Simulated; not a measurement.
DFT, PBE, plane waves, the program's default PAW files, spin-polarised: GdCl3, supercell, atoms displaced (from the phase in space group 176, mp-23265) (Cl12Gd4), 16 atoms, spin-polarised from a ferromagnetic start (7 μB on Gd). Basis and mesh were picked for this test and aren't claimed converged.

```json
{
  "cell": "7.46, 7.46, 8.15 Å; 90, 90, 120°",
  "distance_to_the_nearest_atom": "2.72 to 2.85 Å",
  "task": "single point",
  "k mesh": "4×4×2",
  "hamiltonian.xc": "pbe",
  "kind_of_files": "paw",
  "scf.occupations.method": "gaussian",
  "scf.occupations.width": "0.05 eV",
  "output.forces": "true",
  "magnetization.spin_polarized": "true",
  "binding of workers (--pin)": "off",
  "k-point pools (--kpoint-pools)": "1",
  "memory maximum (--max-ram)": "8GiB",
  "accuracy": "medium (default)",
  "basis.precision": "auto (default)",
  "basis.xc_grid": "2 (default)",
  "scf.eigensolver.kind": "auto (default)",
  "scf.convergence.dr2_threshold": "1e-07 (default)",
  "scf.lower_state_search": "light (default)",
  "k-points after symmetry (for each spin)": "20",
  "bands_at_the_start": "111",
  "electrons": "156",
  "plane waves at Γ": "7719",
  "cutoff (eV)": "420",
  "FFT grid": "50×50×60",
  "symmetry_operations": "1"
}
```

Settings of this run: scf.mixing.algorithm = broyden, scf.mixing.preconditioner = auto, scf.mixing.beta = 0.1; 4 threads.

```
iteration  dr2 (eV)     Hψ
---------  --------  -----
1            7.71e1  16046
2            5.45e1   6895
3            5.86e0  10969
4            4.06e0   5699
5            1.28e0  10446
6           3.29e-1   8691
7           1.28e-1   8016
8           1.02e-1   8791
9           8.97e-2   5800
10          8.50e-3   8888
11          6.99e-3   8241
12          3.56e-3   7883
13          1.04e-3   8040
14          4.11e-4   8120
15          7.83e-4   8120
16          1.88e-4   7228
17          1.27e-4   4440
18          2.03e-5   8118
19          3.22e-5   7561
20          1.08e-5   6815
21          8.04e-6   5823
22          7.27e-6   5619
23          5.37e-6   5834
24          3.54e-6   7061
25          1.60e-6   7356
26          1.87e-7   7519
27          1.38e-7   7560
28          1.09e-7   4970
29          6.03e-9   7560
30          6.34e-9  12721
```

It converged after 30 SCF iterations (all cycles of the run, searches included).

**Question.** Which change of one setting makes this cycle converge in far fewer steps?

**Answer.** Several could match; the one computed here: scf.mixing.beta = 0.7 (13 SCF iterations (all cycles of the run, searches included)), all else kept. The other changes of this size gave: scf.mixing.beta = not set (17); scf.mixing.beta = 0.3 (17). The first change moves the result by: energy under 0.001 meV/atom, forces (largest component) 0.0095 meV/Å, magnetization equal as printed, absolute magnetization under 0.001 μB/atom. Counts are of single runs.

Keys are those of the program.
